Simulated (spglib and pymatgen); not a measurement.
Space group C2/m (No. 12); a = 9.421 Å, b = 6.362 Å, c = 7.926 Å, α = γ = 90.00°, β = 120.96°

```
atom  site  symmetry       x       y       z
----  ----  --------  ------  ------  ------
Na      2d       2/m  0.0000  0.5000  0.5000
Cu      4e        -1  0.2500  0.2500  0.0000
H       4i         m  0.2113  0.5000  0.2037
Se      4i         m  0.0845  0.0000  0.2995
O       4i         m  0.1829  0.0000  0.1742
O       4i         m  0.2267  0.0000  0.5365
O       8j         1  0.4643  0.2793  0.2479
O       4i         m  0.1760  0.5000  0.0617
```

Do the factor-group analysis of the Γ-point phonons.

Point group 2/m, 17 atoms in the primitive cell, 51 modes. Γ = 13Ag + 8Bg + 12Au + 18Bu. Acoustic: Au + 2Bu. IR active: 11Au + 16Bu. Raman active: 13Ag + 8Bg. Silent: none. (Labels as in phonopy's character tables, standard setting.)

Structure: Materials Project mp-722515, relaxed with DFT. (spglib and pymatgen; tolerance 0.01 Å.)
